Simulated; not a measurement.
Short convergence ladders for CsBr (Pm-3m, 2 atoms in the cell)

```
CELL_PARAMETERS angstrom
      4.26855     0.00000     0.00000
      0.00000     4.26855     0.00000
      0.00000     0.00000     4.26855
ATOMIC_POSITIONS crystal
  Cs 0.00000 0.00000 0.00000
  Br 0.50000 0.50000 0.50000
```

Base method: PBE (plane waves, PAW).

Base settings: basis.ecutwfc = 420 eV; kpoints.mp_grid.grid = 6 6 6; hamiltonian.xc = pbe; hamiltonian.pseudopotentials = {kind: paw} (the program's default PAW files); scf.occupations.method = fermi_dirac; scf.occupations.width = 0.02 eV.

Core times come from one kind of shared machine, to one figure; runs under 30 s give none.

**Zone-centre phonons against the mesh**

In this ladder: scf.occupations.method = fixed; scf.occupations.width = default; phonons.method = dfpt; phonons.dielectric = true; phonons.rigid_motions = translations.

Frequencies are those of the unrelaxed cell, without the LO-TO term of polar crystals.

```csv
kpoints.mp_grid.grid,highest zone-centre frequency (cm⁻¹)
2 2 2,54.5
3 3 3,70.8
4 4 4,71.5
5 5 5,71.7
8 8 8,71.7
9 9 9,71.7
11 11 11,71.7
14 14 14,71.7
```

Coarsest kpoints.mp_grid.grid that holds the highest zone-centre frequency within 2 cm⁻¹ of the last step, with all finer ones: 3 3 3; the step before is off by 17 cm⁻¹.

**The q mesh of the phonons**

In this ladder: scf.occupations.method = fixed; scf.occupations.width = default; phonons.method = dfpt; phonons.dielectric = true; phonons.rigid_motions = translations.

Thermal sums run over frequencies interpolated from this q mesh.

```tsv
phonons.qmesh	zero-point energy (meV/atom)	vibrational free energy at 300 K (meV/atom)	core time / last (rough)
1 1 1	10.70	-105.37	–
2 2 2	11.53	-97.97	0.1
3 3 3	11.58	-97.55	0.2
6 6 6	11.58	-97.51	1
```

Coarsest phonons.qmesh that holds the zero-point energy within 0.2 meV/atom of the last step, with all finer ones: 2 2 2, at about 0.1 of the last step's time; the step before is off by 0.88 meV/atom.

Coarsest phonons.qmesh that holds the vibrational free energy at 300 K within 1 meV/atom of the last step, with all finer ones: 2 2 2, at about 0.1 of the last step's time; the step before is off by 7.9 meV/atom.

On the base run: the starting cell has typed, rounded lattice constants, without a prior relaxation at this level. Its lattice was rescaled by up to half a per cent.

Keys are those of the program.
